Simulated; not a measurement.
CHNS, SMILES `N#CS` (charge 0, multiplicity 1).

Cartesian coordinates (Å):
```xyz
4

N      1.7627    -0.2697     0.0053
C      0.6629     0.0814     0.0018
S     -0.9134     0.6972    -0.0034
H     -1.5122    -0.5089    -0.0038
```
Charge 0, spin multiplicity 1.

Q: Give the natural occupations of the active orbitals, the CASSCF energy and the corrected energy for frozen-core fic-MRCISD+Q@CASSCF(14e,12o)/cc-pVTZ // B3LYP-D3(BJ)/def2-TZVP.

A: 
```yaml
natural_occupations: 2.00, 1.99, 1.98, 1.98, 1.97, 1.94, 1.94, 0.07, 0.07, 0.03, 0.02, 0.02
CASSCF energy: -490.6239 Ha
corrected_energy: -491.0070 Ha
weight_of_the_reference: 0.903
```
